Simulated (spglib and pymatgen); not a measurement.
Space group Fm-3m (No. 225); a = 8.085 Å, b = 8.085 Å, c = 8.085 Å, α = 90.00°, β = 90.00°, γ = 90.00°

```csv
atom,site,symmetry,x,y,z
Mg,4b,m-3m,0.5000,0.5000,0.5000
Pb,8c,-43m,0.2500,0.2500,0.2500
W,4a,m-3m,0.0000,0.0000,0.0000
O,24e,4m.m,0.0000,0.0000,0.2417
```

**Question.** Compute the powder pattern for neutron radiation (λ = 1.5401 Å).

**Answer.** Simulated powder pattern, neutron, λ = 1.5401 Å (kinematic, ideal powder, no thermal factors, coherent scattering alone; the 30 strongest lines at most, above 1 %, up to 2θ = 90°):

| 2θ (°) | d (Å) | I/Imax (%) | hkl |
|---|---|---|---|
| 31.26 | 2.859 | 27 | (220) |
| 38.53 | 2.334 | 74 | (222) |
| 44.79 | 2.021 | 92 | (400) |
| 55.63 | 1.650 | 19 | (422) |
| 59.33 | 1.556 | 1.5 | (511)+(333) |
| 65.20 | 1.429 | 100 | (440) |
| 74.08 | 1.278 | 14 | (620) |
| 78.36 | 1.219 | 72 | (622) |
| 82.58 | 1.167 | 49 | (444) |
| 85.71 | 1.132 | 1.8 | (551)+(711) |

The structure is the DFT-relaxed one (GGA, GGA+U or r2SCAN) of Materials Project entry mp-20056. (spglib and pymatgen; tolerance 0.01 Å.)
